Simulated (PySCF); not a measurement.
Gas-phase reaction: AlH3.NH3 + 3 Cl2 + 4 AlCl = AlCl2NH2 + 4 AlHCl2

Computed with PySCF (xtb for GFN2) and rigid-rotor harmonic-oscillator thermochemistry at 1 bar. † marks an energy on the PBE0/def2-TZVP geometry and frequencies; other levels use their own. 6-31G* has spherical d functions here. All species are closed-shell singlets. Adducts (AlH3.NH3) have no counterpoise correction, and HF, PBE, BLYP, B3LYP and PBE0 lack dispersion. AlH3.NH3, AlCl2NH2, AlHCl2: computed as isolated molecules; such fragments, hydroxides, amides, oligomers or adducts are transient or little studied in the gas. The harmonic model lacks anharmonicity and excited electronic states, which grow with temperature; levels with a mode under 35 cm⁻¹ are left out.

ΔH° and ΔS° at 298 K: GFN2-xTB -1973 kJ, -371 J/K; HF/6-31G* -1756 kJ, -381 J/K; M06-2X/def2-TZVP† -1669 kJ, -372 J/K; PBE/def2-SVP -1637 kJ, -373 J/K.

Problem. With the heat capacities included, give log10 K (1 bar) at 600, 800, 1600, 1800, 2500 K from GFN2-xTB, HF/6-31G*, M06-2X/def2-TZVP†, PBE/def2-SVP.

Solution. 
```
T (K)  GFN2-xTB  HF/6-31G*  M06-2X/def2-TZVP†  PBE/def2-SVP
-----  --------  ---------  -----------------  ------------
600       152.5      133.1              126.0         123.2
800       109.7       95.1               89.9          87.7
1600       45.9       38.3               36.0          34.9
1800       38.8       32.1               30.1          29.0
2500       23.1       18.2               16.8          16.1
```
